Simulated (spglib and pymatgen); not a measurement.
An unreduced description of a crystal follows.

```
TlV3(CrS4)2
1.0
    8.65659    -1.67682     0.00000
    6.69107    -1.67682     8.56156
   -8.65659    -1.67682     0.00000
Cr S Tl V
2 8 1 3
Direct
  0.45180   0.19938   0.33174
  0.19890   0.86134   0.92268
  0.55792   0.71193   0.71307
  0.50359   0.02203   0.45730
  0.73594   0.38178   0.86520
  0.42428   0.35988   0.19876
  0.22642   0.70084   0.05566
  0.09278   0.34879   0.54135
  0.14711   0.03869   0.79712
  0.91476   0.67894   0.38922
  0.82535   0.03036   0.12721
  0.16588   0.54353   0.27351
  0.82535   0.53036   0.62721
  0.48482   0.51719   0.98091
```

Question: Reduce this cell to its standard setting and name the space group.

Answer: Monoclinic, point group 2/m, Pearson symbol mS28; the primitive cell holds 14 atoms. Sites, in one of the equivalent choices of origin:

Space group C2/m (No. 12); a = 17.313 Å, b = 3.354 Å, c = 8.784 Å, α = γ = 90.00°, β = 102.93°

| atom | site | symmetry | x | y | z |
|---|---|---|---|---|---|
| V | 4i | m | 0.1463 | 0.0000 | 0.4868 |
| V | 2d | 2/m | 0.0000 | 0.5000 | 0.5000 |
| Cr | 4i | m | 0.2955 | 0.5000 | 0.1690 |
| Tl | 2a | 2/m | 0.0000 | 0.0000 | 0.0000 |
| S | 4i | m | 0.0716 | 0.0000 | 0.6705 |
| S | 4i | m | 0.3301 | 0.0000 | 0.0083 |
| S | 4i | m | 0.2620 | 0.0000 | 0.3514 |
| S | 4i | m | 0.0859 | 0.5000 | 0.3184 |

The structure is the DFT-relaxed one (GGA, GGA+U or r2SCAN) of Materials Project entry mp-554140. Worked out with spglib and pymatgen to 0.01 Å.
